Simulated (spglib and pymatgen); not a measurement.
Space group Pbam (No. 55); a = 7.9122 Å, b = 17.8171 Å, c = 3.5974 Å, α = β = γ = 90.00°

| atom | site | symmetry | x | y | z |
|---|---|---|---|---|---|
| Dy | 4h | ..m | 0.1154 | 0.0873 | 0.5000 |
| Dy | 4h | ..m | 0.2456 | 0.2785 | 0.5000 |
| Dy | 2d | ..2/m | 0.0000 | 0.5000 | 0.5000 |
| In | 4g | ..m | 0.2928 | 0.4301 | 0.0000 |
| In | 4g | ..m | 0.4272 | 0.1524 | 0.0000 |
| Ni | 4g | ..m | 0.0254 | 0.1955 | 0.0000 |

**Question.** Do the factor-group analysis of the Γ-point phonons.

**Answer.** Point group mmm, 22 atoms in the primitive cell, 66 modes. Γ = 10Ag + 10B1g + 5B2g + 5B3g + 6Au + 6B1u + 12B2u + 12B3u. Acoustic: B1u + B2u + B3u. IR active: 5B1u + 11B2u + 11B3u. Raman active: 10Ag + 10B1g + 5B2g + 5B3g. Silent: 6Au. (Labels as in phonopy's character tables, standard setting.)

The structure is the DFT-relaxed one (GGA, GGA+U or r2SCAN) of Materials Project entry mp-607124. Analysis: spglib and pymatgen, 0.01 Å.
